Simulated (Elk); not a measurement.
Elk run on Cs (Im-3m, 1 atom in the cell): self-consistent single point.

Computed with PBE, all-electron FP-LAPW, Elk's shipped species files, APW+lo basis with extra local orbitals in Elk 10.2.4.

The change in words: lattice scaled by 0.98. Reference geometry:
```xyz
1
Lattice="-3.0555 3.0555 3.0555 3.0555 -3.0555 3.0555 3.0555 3.0555 -3.0555" Properties=species:S:1:pos:R:3 pbc="T T T"
Cs     0.0000     0.0000     0.0000
```

Reference input (self-consistent single point, DFT, PBE, all-electron FP-LAPW, Elk's shipped species files, APW+lo basis with extra local orbitals): xctype = 20; rgkmax = 8; stype = 3; swidth = 0.00499791 Ha; ngridk = 5 5 5; gmaxvr = 14 1/bohr; nxlo = 2; lorbcnd = true; lmaxi = 3. This run's input differs from it in these lines:

```diff
@@ -31,5 +31,5 @@
 avec
-   -3.0554900000    3.0554900000    3.0554900000
-    3.0554900000   -3.0554900000    3.0554900000
-    3.0554900000    3.0554900000   -3.0554900000
+   -2.9943800000    2.9943800000    2.9943800000
+    2.9943800000   -2.9943800000    2.9943800000
+    2.9943800000    2.9943800000   -2.9943800000
```

Output, abridged:

```
│ Self-consistent loop started │
│ Loop number : 1 │
 total energy                :     -7791.42220920
│ Loop number : 2 │
 total energy                :     -7791.43670820
RMS change in Kohn-Sham potential (target) :   0.7370092951E-01 (  0.1000000000E-05)
Absolute change in total energy (target)   :   0.1449900174E-01 (  0.1000000000E-03)
│ Loop number : 3 │
 total energy                :     -7791.40405110
RMS change in Kohn-Sham potential (target) :   0.6873601310E-01 (  0.1000000000E-05)
Absolute change in total energy (target)   :   0.2903234959E-01 (  0.1000000000E-03)
│ Loop number : 4 │
   [... lines left out ...]
Absolute change in total energy (target)   :   0.1489676932E-02 (  0.1000000000E-03)
│ Loop number : 12 │
 total energy                :     -7790.36250871
RMS change in Kohn-Sham potential (target) :   0.4730276211E-06 (  0.1000000000E-05)
Absolute change in total energy (target)   :   0.3390499805E-03 (  0.1000000000E-03)
│ Loop number : 13 │
 total energy                :     -7790.36253743
RMS change in Kohn-Sham potential (target) :   0.1008000273E-06 (  0.1000000000E-05)
Absolute change in total energy (target)   :   0.5604545277E-04 (  0.1000000000E-03)
Convergence targets achieved

│ Loop number : 14 │

Energies :
 Fermi                       :     0.702499311015E-01
 total energy                :     -7790.36253650

Density of states at Fermi energy :    28.68673740
 (states/Hartree/unit cell)

Estimated indirect band gap :   0.1359538579E-01
 from k-point      3 to k-point      8
Estimated direct band gap   :   0.5143359478E-01
 at k-point      3

Charges :
 core                        :    36.00000000
 valence                     :    19.00000000
 interstitial                :    2.012947904
 muffin-tins (core leakage)
  species :    1 (Cs)
   atom    1                 :    52.98705210     (  0.1226477144E-04)
 total in muffin-tins        :    52.98705210
 total calculated charge     :    54.99807621
 total charge                :    55.00000000
 error                       :   0.1923785693E-02

│ Self-consistent loop stopped │
```

The run converged in 14 iterations. The count includes the last loop, which Elk runs after its targets are met. Against the reference run the free energy rises by 5.2 meV/atom.

The starting cell has typed, rounded lattice constants, without a prior relaxation at this level. Its lattice was rescaled by a random factor within 2.5 % of one. For this run, on top of that: lattice scaled by 0.98. Values depend on the basis (sphere radii, cutoffs, local orbitals), which need not be converged. The log's line on a gap gives a spacing of levels on this mesh, which the program prints for metals too.
